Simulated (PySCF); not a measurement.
Series nitrenes, diatomics and small unsaturated species, computed as singlets and as triplets. All species are isolated molecules in the gas phase. One relaxed conformer stands for each flexible species; it need not be the lowest. Strings in code marks are SMILES.

These are PySCF with B3LYP-D3(BJ)/def2-TZVP values and carry that method's errors. All candidates: neutral, multiplicity 3. B3LYP has the VWN-RPA correlation part, as in Gaussian. 

```
Quantity                          Value
-----------------------------  --------
highest occupied spin orbital  -5.24 eV
dipole moment                    0.95 D
```

**Question.** Identify which member has these values.
(A) `[O+]#[Si-]` (excited triplet)
(B) `[SiH2]=[SiH2]` (excited triplet)
(C) `C=N` (excited triplet)
(D) `[Si]=[Si]` (lower triplet)

**Answer.** C, `C=N` (excited triplet). The others give `[SiH2]=[SiH2]` (excited triplet): -5.99 eV, 0.08 D; `[Si]=[Si]` (lower triplet): -5.57 eV, 0.00 D; `[O+]#[Si-]` (excited triplet): -4.70 eV, 2.61 D
